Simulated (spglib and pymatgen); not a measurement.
# Li₅AuO₄: one structure

```
CELL_PARAMETERS angstrom
      0.00000     3.64867     9.40813
      2.93059     0.00000     9.40813
      2.93059     3.64867     0.00000
ATOMIC_POSITIONS crystal
  Li 0.25000 0.25000 0.25000
  Li 0.00000 0.00000 0.00000
  Li 0.64596 0.64596 0.35404
  Li 0.35404 0.35404 0.64596
  Li 0.60404 0.60404 0.89596
  Li 0.89596 0.89596 0.60404
  Li 0.39064 0.39064 0.10936
  Li 0.10936 0.10936 0.39064
  Li 0.85936 0.85936 0.14064
  Li 0.14064 0.14064 0.85936
  Au 0.50000 0.50000 0.50000
  Au 0.75000 0.75000 0.75000
  O  0.18051 0.67177 0.82403
  O  0.67177 0.18051 0.32369
  O  0.32369 0.82403 0.67177
  O  0.82403 0.32369 0.18051
  O  0.06949 0.57823 0.42597
  O  0.57823 0.06949 0.92631
  O  0.92631 0.42597 0.57823
  O  0.42597 0.92631 0.06949
```

Problem. Compute the reciprocal basis b1, b2, b3 (a_i·b_j = 2π δ_ij).

Solution. rows in 1/Å:
```
-1.0720   0.8610   0.3339
 1.0720  -0.8610   0.3339
 1.0720   0.8610  -0.3339
```

Zone volume 1.233 Å⁻³.

Problem. Reduce the Γ-centred 8×8×8 Monkhorst–Pack mesh by symmetry and time reversal: how many points are left?

Solution. 95 of 512.

Coordinates from mp-757242 of the Materials Project (computed, not measured). (spglib and pymatgen; tolerance 0.01 Å.)
